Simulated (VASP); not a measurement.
# VSe2: structure and properties in VASP, part 12 of 14

Aim: relax VSe2, then compute properties on the relaxed cell. The start is a computed cell from the Materials Project.

VASP 6.6.1, plane waves and PAW; the level of theory is named at each step.

So far, largest spin moment in the PAW sphere (μB): step 2 (magnetic order: ferromagnetic) 1.42; step 4 (magnetic order: antiferromagnetic, q = (1/2, 1/2, 1/2)) 1.42; step 5 (magnetic order: antiferromagnetic, q = (1/2, 1/2, 0)) 1.43; step 7 (full relaxation (PBEsol + U)) 1.46; step 13 (volume scan with PBEsol + U, volume scale 0.94) 1.39.

### Step 14. Volume scan with PBEsol + U, volume scale 0.96

Level of this step: PBEsol, DFT+U (V d 5 eV), spin-polarised from an antiferromagnetic start; plane waves and PAW (V_sv, Se) (VASP).

Contents of INCAR:

```
SYSTEM = VSe2
PREC = Accurate
ENCUT = 400
EDIFF = 1E-06
NELM = 100
ISMEAR = 0
SIGMA = 0.05
LREAL = .FALSE.
ALGO = Normal
GGA = PS
NBANDS = 34
ISPIN = 2
MAGMOM = 1.456 -1.456 0.068 -0.068 -0.068 0.068
LDAU = .TRUE.
LDAUTYPE = 2
LDAUL = 2 -1
LDAUU = 5 0
LDAUJ = 0 0
LDAUPRINT = 1
LASPH = .TRUE.
LMAXMIX = 4
LORBIT = 11
LWAVE = .FALSE.
LCHARG = .FALSE.
KPAR = 8
ISIF = 2
```

Contents of POSCAR:

```
VSe2
1.0
    6.8587547719     -0.0706490372      0.0348626814
    1.6840967624      2.9169411575      0.0000000000
    3.4606699860     -0.0533913096      6.1071706563
V Se
2 4
Direct
    0.0000000000      0.0000000000      0.0000000000
    0.5000000000      0.0000000000      0.0000000000
    0.7951114579      0.3302464100      0.7492842642
    0.2951114579      0.3302464100      0.7492842642
    0.7048885421      0.6697535900      0.2507157358
    0.2048885421      0.6697535900      0.2507157358
```

Contents of KPOINTS:

```
Automatic mesh
0
Gamma
9 9 9
0 0 0
```

The projector-augmented-wave data sets are V_sv and Se (PBE family, release 64).

Run with:

```console
$ mpirun -np 8 vasp_std
```

The program printed:

```text
[... set-up lines as in an earlier step ...]
 entering main loop
       N       E                     dE             d eps       ncg     rms          rms(c)
DAV:   1     0.436196219334E+03    0.43620E+03   -0.22004E+04 31912   0.116E+03
DAV:   2    -0.429414342125E-02   -0.43620E+03   -0.41743E+03 31568   0.353E+02
DAV:   3    -0.356289447862E+02   -0.35625E+02   -0.34476E+02 35472   0.913E+01
DAV:   4    -0.365450225104E+02   -0.91608E+00   -0.91200E+00 33564   0.135E+01
DAV:   5    -0.365549405814E+02   -0.99181E-02   -0.99120E-02 33068   0.163E+00    0.294E+01
DAV:   6    -0.395010590279E+02   -0.29461E+01   -0.63116E+01 33492   0.639E+01    0.366E+01
DAV:   7    -0.300942829660E+02    0.94068E+01   -0.71727E+01 32738   0.676E+01    0.123E+01
DAV:   8    -0.293500961605E+02    0.74419E+00   -0.75442E+00 29524   0.138E+01    0.528E+00
DAV:   9    -0.296322049222E+02   -0.28211E+00   -0.23336E+00 30136   0.614E+00    0.317E+00
DAV:  10    -0.298340487465E+02   -0.20184E+00   -0.39920E-01 30640   0.363E+00    0.208E+00
DAV:  11    -0.299526960259E+02   -0.11865E+00   -0.11639E-01 30442   0.242E+00    0.996E-01
DAV:  12    -0.299905757838E+02   -0.37880E-01   -0.30832E-02 30774   0.115E+00    0.639E-01
DAV:  13    -0.300064655404E+02   -0.15890E-01   -0.15612E-02 28862   0.854E-01    0.402E-01
DAV:  14    -0.300120864334E+02   -0.56209E-02   -0.99601E-03 30040   0.636E-01    0.271E-01
DAV:  15    -0.300131456002E+02   -0.10592E-02   -0.13125E-03 31944   0.306E-01    0.123E-01
DAV:  16    -0.300139528854E+02   -0.80729E-03   -0.20390E-03 31816   0.329E-01    0.117E-01
DAV:  17    -0.300143688936E+02   -0.41601E-03   -0.52265E-04 30392   0.219E-01    0.777E-02
DAV:  18    -0.300144910207E+02   -0.12213E-03   -0.21582E-04 30296   0.825E-02    0.642E-02
DAV:  19    -0.300147832508E+02   -0.29223E-03   -0.91890E-04 31128   0.184E-01    0.447E-02
DAV:  20    -0.300150337823E+02   -0.25053E-03   -0.10260E-03 29060   0.183E-01    0.370E-02
DAV:  21    -0.300152138427E+02   -0.18006E-03   -0.89304E-04 29318   0.176E-01    0.297E-02
DAV:  22    -0.300153186423E+02   -0.10480E-03   -0.62593E-04 29176   0.143E-01    0.271E-02
DAV:  23    -0.300153725957E+02   -0.53953E-04   -0.25493E-04 29484   0.936E-02    0.172E-02
DAV:  24    -0.300153937145E+02   -0.21119E-04   -0.16010E-04 30448   0.749E-02    0.854E-03
DAV:  25    -0.300153991859E+02   -0.54714E-05   -0.32948E-05 32394   0.328E-02    0.391E-03
DAV:  26    -0.300154001927E+02   -0.10068E-05   -0.41717E-06 23298   0.121E-02    0.216E-03
DAV:  27    -0.300154003720E+02   -0.17928E-06   -0.95162E-07 16628   0.671E-03
   1 F= -.30015400E+02 E0= -.30014737E+02  d E =-.132628E-02  mag=    -0.0000
```

Elapsed: 3.3 min, on 8 MPI ranks of Intel Xeon 6975P-C (Granite Rapids), shared host; peak memory 6.9 GiB.

From OUTCAR (step 14):

```text
   ENCUT  =  400.0 eV  29.40 Ry    5.42 a.u.  11.19  5.49 11.45*2*pi/ulx,y,z

   NELECT =      50.0000    total number of electrons

atom =   1  type =  1  l = 2

 onsite density matrix

spin component  1

  0.3531 -0.0657  0.1875 -0.0055 -0.0689
 -0.0657  0.3687 -0.0629 -0.0346 -0.0813
  0.1875 -0.0629  0.7496  0.1089 -0.1083
 -0.0055 -0.0346  0.1089  0.4086 -0.0657
 -0.0689 -0.0813 -0.1083 -0.0657  0.2735

spin component  2

  0.1363 -0.0004 -0.0125 -0.0983 -0.0011
 -0.0004  0.2323 -0.0016  0.0186 -0.0988
 -0.0125 -0.0016  0.0498  0.0028  0.0072
 -0.0983  0.0186  0.0028  0.2109 -0.0004
 -0.0011 -0.0988  0.0072 -0.0004  0.1350

 occupancies and eigenvectors

  o =  0.0447  v =  0.0000  0.0000  0.0000  0.0000  0.0000 -0.3180  0.1062 -0.9056 -0.1839  0.1836      0.0000  0.0000  0.0000  0.0000  0.0000  0.0000  0.0000  0.0000  0.0000  0.0000
  o =  0.0701  v =  0.0000  0.0000  0.0000  0.0000  0.0000  0.6228 -0.2763 -0.4212  0.4786 -0.3596      0.0000  0.0000  0.0000  0.0000  0.0000  0.0000  0.0000  0.0000  0.0000  0.0000
  o =  0.0758  v =  0.0000  0.0000  0.0000  0.0000  0.0000  0.4303  0.4411  0.0000  0.2547  0.7453      0.0000  0.0000  0.0000  0.0000  0.0000  0.0000  0.0000  0.0000  0.0000  0.0000
  o =  0.1588  v = -0.4235 -0.4605  0.0000 -0.2658 -0.7335  0.0000  0.0000  0.0000  0.0000  0.0000      0.0000  0.0000  0.0000  0.0000  0.0000  0.0000  0.0000  0.0000  0.0000  0.0000
  o =  0.2721  v =  0.0000  0.0000  0.0000  0.0000  0.0000  0.5109  0.4029 -0.0502 -0.6979 -0.2950      0.0000  0.0000  0.0000  0.0000  0.0000  0.0000  0.0000  0.0000  0.0000  0.0000
  o =  0.2855  v =  0.7479 -0.1039 -0.4593  0.1800 -0.4318  0.0000  0.0000  0.0000  0.0000  0.0000      0.0000  0.0000  0.0000  0.0000  0.0000  0.0000  0.0000  0.0000  0.0000  0.0000
  o =  0.3016  v =  0.0000  0.0000  0.0000  0.0000  0.0000 -0.2547  0.7453 -0.0000  0.4303 -0.4411      0.0000  0.0000  0.0000  0.0000  0.0000  0.0000  0.0000  0.0000  0.0000  0.0000
  o =  0.3982  v = -0.2645 -0.4703 -0.1486  0.8146  0.1527  0.0000  0.0000  0.0000  0.0000  0.0000      0.0000  0.0000  0.0000  0.0000  0.0000  0.0000  0.0000  0.0000  0.0000  0.0000
  o =  0.4235  v =  0.2658 -0.7335 -0.0000 -0.4235  0.4605  0.0000  0.0000  0.0000  0.0000  0.0000      0.0000  0.0000  0.0000  0.0000  0.0000  0.0000  0.0000  0.0000  0.0000  0.0000
  o =  0.8873  v = -0.3474  0.1343 -0.8758 -0.2326  0.2006  0.0000  0.0000  0.0000  0.0000  0.0000      0.0000  0.0000  0.0000  0.0000  0.0000  0.0000  0.0000  0.0000  0.0000  0.0000

atom =   2  type =  1  l = 2

 onsite density matrix

spin component  1

spin component  2

 occupancies and eigenvectors

  o =  0.0447  v = -0.3180  0.1062 -0.9056 -0.1839  0.1836  0.0000  0.0000  0.0000  0.0000  0.0000      0.0000  0.0000  0.0000  0.0000  0.0000  0.0000  0.0000  0.0000  0.0000  0.0000
  o =  0.0701  v =  0.6228 -0.2763 -0.4212  0.4786 -0.3596  0.0000  0.0000  0.0000  0.0000  0.0000      0.0000  0.0000  0.0000  0.0000  0.0000  0.0000  0.0000  0.0000  0.0000  0.0000
  o =  0.0758  v =  0.4303  0.4411  0.0000  0.2547  0.7453  0.0000  0.0000  0.0000  0.0000  0.0000      0.0000  0.0000  0.0000  0.0000  0.0000  0.0000  0.0000  0.0000  0.0000  0.0000
  o =  0.1588  v =  0.0000  0.0000  0.0000  0.0000  0.0000 -0.4235 -0.4605  0.0000 -0.2658 -0.7335      0.0000  0.0000  0.0000  0.0000  0.0000  0.0000  0.0000  0.0000  0.0000  0.0000
  o =  0.2721  v =  0.5109  0.4029 -0.0502 -0.6979 -0.2950  0.0000  0.0000  0.0000  0.0000  0.0000      0.0000  0.0000  0.0000  0.0000  0.0000  0.0000  0.0000  0.0000  0.0000  0.0000
  o =  0.2855  v =  0.0000  0.0000  0.0000  0.0000  0.0000  0.7479 -0.1039 -0.4593  0.1800 -0.4318      0.0000  0.0000  0.0000  0.0000  0.0000  0.0000  0.0000  0.0000  0.0000  0.0000
  o =  0.3016  v = -0.2547  0.7453 -0.0000  0.4303 -0.4411  0.0000  0.0000  0.0000  0.0000  0.0000      0.0000  0.0000  0.0000  0.0000  0.0000  0.0000  0.0000  0.0000  0.0000  0.0000
  o =  0.3982  v =  0.0000  0.0000  0.0000  0.0000  0.0000 -0.2645 -0.4703 -0.1486  0.8146  0.1527      0.0000  0.0000  0.0000  0.0000  0.0000  0.0000  0.0000  0.0000  0.0000  0.0000
  o =  0.4235  v =  0.0000  0.0000  0.0000  0.0000  0.0000  0.2658 -0.7335 -0.0000 -0.4235  0.4605      0.0000  0.0000  0.0000  0.0000  0.0000  0.0000  0.0000  0.0000  0.0000  0.0000
  o =  0.8873  v =  0.0000  0.0000  0.0000  0.0000  0.0000 -0.3474  0.1343 -0.8758 -0.2326  0.2006      0.0000  0.0000  0.0000  0.0000  0.0000  0.0000  0.0000  0.0000  0.0000  0.0000

 E-fermi :   5.0567

 spin component 1
 k-point     1 :       0.0000    0.0000    0.0000
  band No.  band energies     occupation
    ...
     20       3.3571      1.00000
     21       3.5991      1.00000
     22       4.2642      1.00000
     23       4.3769      1.00000
     24       5.0133      0.89016
     25       5.6059      0.00000
     26       5.7560      0.00000
     27       5.9522      0.00000
     28       6.2925      0.00000
     29       6.7790      0.00000
    ...

 k-point     2 :       0.1111   -0.0000   -0.0000
  band No.  band energies     occupation
    ...
     20       3.2033      1.00000
     21       3.4949      1.00000
     22       4.2417      1.00000
     23       4.4159      1.00000
     24       4.9663      0.99469
     25       5.4020      0.00000
     26       5.4865      0.00000
     27       6.0675      0.00000
     28       6.3509      0.00000
     29       6.8591      0.00000
    ...

  Total        2.7233413      2.8601975      2.8939092      0.1185209      0.0408432     -0.0702081
  in kB       35.6025361     37.3916712     37.8323885      1.5494365      0.5339480     -0.9178386
  external PRESSURE =      36.9421986 kB  Pullay stress =       0.0000000 kB

 POSITION                                       TOTAL-FORCE (eV/Angst)
 -----------------------------------------------------------------------------------
      0.00000      0.00000      0.00000         0.000000      0.000000     -0.000000
      3.42938     -0.03532      0.01743         0.000000      0.000000     -0.000000
      8.60267      0.86713      4.60373         0.019508     -0.011263     -0.430718
      5.17329      0.90245      4.58630         0.019508     -0.011263     -0.430718
      6.83023      1.89045      1.55574        -0.019508      0.011263      0.430718
      3.40085      1.92577      1.53831        -0.019508      0.011263      0.430718
 -----------------------------------------------------------------------------------
    total drift:                                0.000000      0.000000      0.000000

  FREE ENERGIE OF THE ION-ELECTRON SYSTEM (eV)
  ---------------------------------------------------
  free  energy   TOTEN  =       -30.0154003720 eV

  energy  without entropy=      -30.0140740881  energy(sigma->0) =      -30.01473723

 magnetization (x)
# of ion       s       p       d       tot
------------------------------------------
    1        0.012   0.012   1.384   1.408
    2       -0.012  -0.012  -1.384  -1.408
    3        0.002   0.061  -0.002   0.060
    4       -0.002  -0.061   0.002  -0.060
    5       -0.002  -0.061   0.002  -0.060
    6        0.002   0.061  -0.002   0.060
--------------------------------------------------
tot          0.000   0.000   0.000   0.000

[... 3 parts as in an earlier step ...]

[... 13 further parts left out ...]
```

This step gave:

| Item | Value |
| --- | --- |
| SCF cycles | 27 |
| free energy (TOTEN) | -30.02 eV |
| energy at zero smearing | -30.01 eV |
| Fermi energy | 5.057 eV |
| pressure | 3.694 GPa |

Force by atom:

| atom | x (eV/Å) | y (eV/Å) | z (eV/Å) | size |
| --- | --- | --- | --- | --- |
| V1 | 0.000 | 0.000 | 0.000 | 0.000 |
| V2 | 0.000 | 0.000 | 0.000 | 0.000 |
| Se3 | 0.020 | -0.011 | -0.431 | 0.431 |
| Se4 | 0.020 | -0.011 | -0.431 | 0.431 |
| Se5 | -0.020 | 0.011 | 0.431 | 0.431 |
| Se6 | -0.020 | 0.011 | 0.431 | 0.431 |

The pressure falls from 5.84 to 3.69 GPa.

The run ends at a pressure of 3.69 GPa, with forces up to 0.43 eV/Å.

### Step 15. Volume scan with PBEsol + U, volume scale 0.98

INCAR is that of step 14.

Edit POSCAR of step 14 so:

```diff
@@ -2,5 +2,5 @@
 1.0
-    6.8587547719     -0.0706490372      0.0348626814
-    1.6840967624      2.9169411575      0.0000000000
-    3.4606699860     -0.0533913096      6.1071706563
+    6.9060580238     -0.0711362873      0.0351031213
+    1.6957115899      2.9370586288      0.0000000000
+    3.4845374298     -0.0537595372      6.1492904056
 V Se
```

KPOINTS is that of step 14.

Run with:

```console
$ mpirun -np 8 vasp_std
```

The program printed:

```text
[... set-up lines as in an earlier step ...]
 entering main loop
       N       E                     dE             d eps       ncg     rms          rms(c)
DAV:   1     0.431981211990E+03    0.43198E+03   -0.21993E+04 32104   0.116E+03
DAV:   2    -0.545282673213E+00   -0.43253E+03   -0.41373E+03 31632   0.350E+02
DAV:   3    -0.358713791900E+02   -0.35326E+02   -0.34202E+02 35534   0.905E+01
DAV:   4    -0.367759305774E+02   -0.90455E+00   -0.90130E+00 33668   0.134E+01
[...]
DAV:  25    -0.300648449891E+02   -0.89940E-05   -0.76442E-05 31432   0.523E-02    0.501E-03
DAV:  26    -0.300648473345E+02   -0.23454E-05   -0.16540E-05 29284   0.242E-02    0.338E-03
DAV:  27    -0.300648479943E+02   -0.65981E-06   -0.11860E-06 19968   0.770E-03
   1 F= -.30064848E+02 E0= -.30064165E+02  d E =-.136500E-02  mag=     0.0000
```

Elapsed: 3.7 min, on 8 MPI ranks; peak memory 7 GiB; 30 min of CPU time.

OUTCAR, selected parts (step 15):

```text
  Total        1.3458714      1.3990703      1.3970138      0.0460716      0.0189268     -0.0322620
  in kB       17.2356463     17.9169281     17.8905918      0.5900073      0.2423825     -0.4131572
  external PRESSURE =      17.6810554 kB  Pullay stress =       0.0000000 kB

 POSITION                                       TOTAL-FORCE (eV/Angst)
 -----------------------------------------------------------------------------------
      0.00000      0.00000      0.00000         0.000000     -0.000000      0.000000
      3.45303     -0.03557      0.01755         0.000000     -0.000000      0.000000
      8.66200      0.87311      4.63548         0.013122     -0.007576     -0.208274
      5.20897      0.90868      4.61793         0.013122     -0.007576     -0.208274
      6.87734      1.90348      1.56647        -0.013122      0.007576      0.208274
      3.42431      1.93905      1.54892        -0.013122      0.007576      0.208274
 -----------------------------------------------------------------------------------
    total drift:                                0.000000      0.000000      0.000000

  FREE ENERGIE OF THE ION-ELECTRON SYSTEM (eV)
  ---------------------------------------------------
  free  energy   TOTEN  =       -30.0648479943 eV

  energy  without entropy=      -30.0634829911  energy(sigma->0) =      -30.06416549

 magnetization (x)
# of ion       s       p       d       tot
------------------------------------------
    1        0.013   0.012   1.406   1.432
    2       -0.013  -0.012  -1.406  -1.432
    3        0.002   0.064  -0.002   0.064
    4       -0.002  -0.064   0.002  -0.064
    5       -0.002  -0.064   0.002  -0.064
    6        0.002   0.064  -0.002   0.064
--------------------------------------------------
tot          0.000   0.000  -0.000  -0.000

[... 1 part as in an earlier step ...]

[... 2 further parts left out ...]
[key lines of the parts left out:]
E-fermi :   4.8263
```

The pressure falls from 3.69 to 1.77 GPa.

The run ends at a pressure of 1.77 GPa, with forces up to 0.21 eV/Å.

### Step 16. Volume scan with PBEsol + U, volume scale 1

INCAR is that of step 15.

Edit POSCAR of step 15 so:

```diff
@@ -2,5 +2,5 @@
 1.0
-    6.9060580238     -0.0711362873      0.0351031213
-    1.6957115899      2.9370586288      0.0000000000
-    3.4845374298     -0.0537595372      6.1492904056
+    6.9527219935     -0.0716169525      0.0353403117
+    1.7071694482      2.9569042215      0.0000000000
+    3.5080823158     -0.0541227883      6.1908409255
 V Se
```

KPOINTS is that of step 15.

Run with:

```console
$ mpirun -np 8 vasp_std
```

The program printed:

```text
[... set-up lines as in an earlier step ...]
 entering main loop
       N       E                     dE             d eps       ncg     rms          rms(c)
DAV:   1     0.429335731566E+03    0.42934E+03   -0.21947E+04 32184   0.115E+03
DAV:   2    -0.865669134491E-01   -0.42942E+03   -0.41110E+03 31728   0.348E+02
DAV:   3    -0.360273911144E+02   -0.35941E+02   -0.34789E+02 35858   0.902E+01
DAV:   4    -0.369724644632E+02   -0.94507E+00   -0.93855E+00 33782   0.134E+01
[...]
DAV:  26    -0.300848916092E+02   -0.56611E-05   -0.46207E-05 32450   0.404E-02    0.478E-03
DAV:  27    -0.300848933797E+02   -0.17705E-05   -0.20826E-06 23352   0.102E-02    0.200E-03
DAV:  28    -0.300848935908E+02   -0.21111E-06   -0.99656E-07 15940   0.756E-03
   1 F= -.30084894E+02 E0= -.30084201E+02  d E =-.138555E-02  mag=     0.0000
```

Elapsed: 3.9 min, on 8 MPI ranks; peak memory 7.1 GiB.

From OUTCAR (step 16):

```text
  Total        0.0461846      0.0303964     -0.0088640     -0.0136729     -0.0006288      0.0015910
  in kB        0.5796248      0.3814805     -0.1112451     -0.1715980     -0.0078921      0.0199672
  external PRESSURE =       0.2832867 kB  Pullay stress =       0.0000000 kB

 POSITION                                       TOTAL-FORCE (eV/Angst)
 -----------------------------------------------------------------------------------
      0.00000      0.00000      0.00000         0.000000     -0.000000      0.000000
      3.47636     -0.03581      0.01767         0.000000     -0.000000     -0.000000
      8.72053      0.87901      4.66680         0.007151     -0.004128     -0.002817
      5.24417      0.91482      4.64913         0.007151     -0.004128     -0.002817
      6.92381      1.91635      1.57705        -0.007151      0.004128      0.002817
      3.44745      1.95215      1.55938        -0.007151      0.004128      0.002817
 -----------------------------------------------------------------------------------
    total drift:                                0.000000      0.000000      0.000000

  FREE ENERGIE OF THE ION-ELECTRON SYSTEM (eV)
  ---------------------------------------------------
  free  energy   TOTEN  =       -30.0848935908 eV

  energy  without entropy=      -30.0835080388  energy(sigma->0) =      -30.08420081

[... 3 parts as in an earlier step ...]

[... 1 further part left out ...]
[key lines of the parts left out:]
E-fermi :   4.6065
```

The pressure falls from 1.77 to 0.03 GPa.

The run ends at a pressure of 0.03 GPa, with forces up to 0.0087 eV/Å.

### Step 17. Volume scan with PBEsol + U, volume scale 1.02

INCAR is that of step 16.

Edit POSCAR of step 16 so:

```diff
@@ -2,5 +2,5 @@
 1.0
-    6.9527219935     -0.0716169525      0.0353403117
-    1.7071694482      2.9569042215      0.0000000000
-    3.5080823158     -0.0541227883      6.1908409255
+    6.9987678519     -0.0720912508      0.0355743603
+    1.7184755356      2.9764869394      0.0000000000
+    3.5313153261     -0.0544812278      6.2318410669
 V Se
```

KPOINTS is that of step 16.

Run with:

```console
$ mpirun -np 8 vasp_std
```

The program printed:

```text
[... set-up lines as in an earlier step ...]
 entering main loop
       N       E                     dE             d eps       ncg     rms          rms(c)
DAV:   1     0.426540423723E+03    0.42654E+03   -0.21885E+04 32112   0.115E+03
DAV:   2    -0.259761715977E+00   -0.42680E+03   -0.40836E+03 31792   0.346E+02
DAV:   3    -0.361621637189E+02   -0.35902E+02   -0.34788E+02 35924   0.898E+01
DAV:   4    -0.371381843413E+02   -0.97602E+00   -0.97099E+00 33738   0.136E+01
[...]
DAV:  26    -0.300786097135E+02   -0.12934E-04   -0.87845E-05 32400   0.562E-02    0.630E-03
DAV:  27    -0.300786136848E+02   -0.39713E-05   -0.93853E-06 29240   0.213E-02    0.323E-03
DAV:  28    -0.300786143383E+02   -0.65356E-06   -0.23862E-06 22624   0.999E-03
   1 F= -.30078614E+02 E0= -.30077927E+02  d E =-.137491E-02  mag=    -0.0000
```

Run time: 3.9 min. Hardware: 8 MPI ranks; peak memory 7.2 GiB; 31 min of CPU time.

From OUTCAR (step 17):

```text
  Total       -1.1708526     -1.2448228     -1.3223005     -0.0640601     -0.0188762      0.0331752
  in kB      -14.4062898    -15.3164270    -16.2697197     -0.7882019     -0.2322548      0.4081908
  external PRESSURE =     -15.3308122 kB  Pullay stress =       0.0000000 kB

 POSITION                                       TOTAL-FORCE (eV/Angst)
 -----------------------------------------------------------------------------------
      0.00000      0.00000      0.00000        -0.000000      0.000000      0.000000
      3.49938     -0.03605      0.01779         0.000000      0.000000      0.000000
      8.77828      0.88483      4.69771         0.001971     -0.001138      0.188011
      5.27890      0.92088      4.67992         0.001971     -0.001138      0.188011
      6.96966      1.92904      1.58750        -0.001971      0.001138     -0.188011
      3.47028      1.96508      1.56971        -0.001971      0.001138     -0.188011
 -----------------------------------------------------------------------------------
    total drift:                                0.000000      0.000000      0.000000

  FREE ENERGIE OF THE ION-ELECTRON SYSTEM (eV)
  ---------------------------------------------------
  free  energy   TOTEN  =       -30.0786143383 eV

  energy  without entropy=      -30.0772394330  energy(sigma->0) =      -30.07792689

 magnetization (x)
# of ion       s       p       d       tot
------------------------------------------
    1        0.014   0.012   1.454   1.480
    2       -0.014  -0.012  -1.454  -1.480
    3        0.002   0.072  -0.002   0.072
    4       -0.002  -0.072   0.002  -0.072
    5       -0.002  -0.072   0.002  -0.072
    6        0.002   0.072  -0.002   0.072
--------------------------------------------------
tot          0.000   0.000  -0.000  -0.000

[... 1 part as in an earlier step ...]

[... 2 further parts left out ...]
[key lines of the parts left out:]
E-fermi :   4.3966
```

The pressure falls from 0.03 to -1.53 GPa.

The run ends at a pressure of -1.53 GPa, with forces up to 0.19 eV/Å.

(Continued in part 13 of 14.)

[Lines on the potential files, build, host, timing and source positions are cut from VASP's logs without a mark.]

[Logs are printed without paths, hosts, clocks, repeated set-up lines and the standing remarks that a program may print on its own settings, such as how far it seeks lower states.]

[Hosts, paths, dates, database ids (printed as entryN), source tags and the programs' standing remarks are cut or masked in the printed files.]

[A measured line is paired with the nearest computed mode of its activity, which favours agreement.]

[In band tables of VASP the shares of atoms and orbitals are scaled to a sum of 1 inside the atoms' spheres.]
